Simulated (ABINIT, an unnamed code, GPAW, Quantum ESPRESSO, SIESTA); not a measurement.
One structure in several programs: SnPt (P1, 4 atoms in the cell)

Self-consistent single point.

```
CELL_PARAMETERS angstrom
      4.14407     0.00000     0.00000
     -2.07204     3.58887     0.00000
      0.00000     0.00000     5.47558
ATOMIC_POSITIONS crystal
  Sn 0.65688 0.32776 0.74414
  Sn 0.33283 0.67882 0.25132
  Pt 0.99530 0.98717 0.49710
  Pt 0.01498 0.00625 0.00744
```

Shared settings, as the unnamed code writes them: kpoints.mp_grid.grid = 3 3 2; scf.occupations.method = fermi_dirac; scf.occupations.width = 0.1 eV. Potentials and cutoffs stand in the table.

```tsv
code	model	pressure (GPa)	largest force (eV/Å)	cutoff
SIESTA	LDA PW92, numerical atomic orbitals TZP, PseudoDojo LDA standard norm-conserving potentials (rewritten from UPF to PSML)	-3.11	1.013	grid 400 Ry
unnamed code	LDA (PW92), PAW files made with PBE	-4.73	0.852	default
ABINIT	LDA (PW92), norm-conserving pseudopotentials (PseudoDojo nc-sr-04 LDA standard)	-4.52	0.856	42 Ha
GPAW	LDA (Perdew-Wang 92), GPAW PAW datasets LDA (gpaw-data 1.0.1)	-5.24	0.821	600 eV
Quantum ESPRESSO	LDA (PZ), GBRV 1.5 ultrasoft (LDA) pseudopotentials	-5.18	0.857	40 Ry
```

Size of the force on each atom (eV/Å): Sizes of forces hide their directions.

```tsv
code	Sn1	Sn2	Pt3	Pt4
SIESTA	0.515	0.764	0.841	1.013
unnamed code	0.440	0.636	0.697	0.852
ABINIT	0.446	0.646	0.699	0.856
GPAW	0.429	0.619	0.672	0.821
Quantum ESPRESSO	0.444	0.643	0.700	0.857
```

On the unnamed code's run: spin-orbit coupling is off. Spin polarisation is off.

The spread over the programs that give each value: pressure within 2.13 GPa; largest force within 0.192 eV/Å.

SIESTA uses small atom-centred bases, whose incompleteness enters pressures, forces and empty levels differently from a plane-wave cutoff. The unnamed code's pressure is given at a fixed set of plane waves, as the other plane-wave codes print theirs. The same LDA comes in different parametrisations, which differ slightly. In the pressure, SIESTA (by 1.85) lies more than 1 GPa from the median of the plane-wave programs. In the force vectors, SIESTA (by 0.160) lies more than 0.08 eV/Å from the median of the plane-wave programs.

On the base mesh (5 5 4) the same programs gave: the unnamed code pressure -4.71 GPa; Quantum ESPRESSO pressure -5.17 GPa; ABINIT pressure -4.52 GPa; GPAW pressure -5.24 GPa; SIESTA pressure -3.01 GPa.

The starting cell comes from a database of computed structures (which also holds hypothetical and non-ambient phases and stackings), without a prior relaxation at this level. Its atoms were displaced at random from the sites of space group no. 194.

Left out of this page: Elk (not drawn, or without a comparable value).

Keys are those of the unnamed code.
